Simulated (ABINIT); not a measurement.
Band structure of Be2Nb (Fd-3m, 6 atoms in the cell).

```
CELL_PARAMETERS angstrom
      0.00000     3.23479     3.23479
      3.23479     0.00000     3.23479
      3.23479     3.23479     0.00000
ATOMIC_POSITIONS crystal
  Be 0.12500 0.12500 0.12500
  Be 0.62500 0.12500 0.12500
  Be 0.12500 0.12500 0.62500
  Be 0.12500 0.62500 0.12500
  Nb 0.50000 0.50000 0.50000
  Nb 0.75000 0.75000 0.75000
```

Method: PBEsol, norm-conserving pseudopotentials (PseudoDojo nc-sr-04 PBEsol standard) (plane waves; ABINIT).

Settings: pseudos = [Be.upf, Nb.upf]; ecut = 44 Ha; occopt = 3; tsmear = 0.1 eV; ngkpt = 7 7 7; nshiftk = 1; shiftk = 0 0 0; potentials = PseudoDojo nc-sr-04 PBEsol standard; kptopt = 1; nstep = 80; toldfe1 = 1e-09 Ha; ndtset = 2; getden2 = 1.

The starting cell comes from a database of computed structures (which also holds hypothetical and non-ambient phases and stackings), without a prior relaxation at this level. Its lattice was rescaled by a random factor within 2.5 % of one. Spin polarisation is off.

Levels in eV from the Fermi level, bands 18 to 25:
| point | 18 | 19 | 20 | 21 | 22 | 23 | 24 | 25 |
|---|---|---|---|---|---|---|---|---|
| Γ | -2.08 | -2.08 | -1.34 | -1.34 | -1.34 | 3.87 | 3.87 | 5.34 |
| X | -1.89 | -0.16 | -0.16 | -0.07 | -0.07 | 1.83 | 1.83 | 2.19 |
| W | -1.72 | -0.19 | -0.19 | 0.10 | 0.10 | 1.48 | 1.48 | 2.26 |
| K | -0.90 | -0.82 | -0.12 | -0.06 | 0.14 | 1.13 | 1.71 | 2.38 |
| L | -1.63 | -1.63 | -0.61 | -0.11 | -0.11 | 2.54 | 2.54 | 3.80 |
| U | -0.90 | -0.82 | -0.12 | -0.06 | 0.14 | 1.13 | 1.71 | 2.38 |

Bands cross the Fermi level along this path, so the cell is metallic at this level.
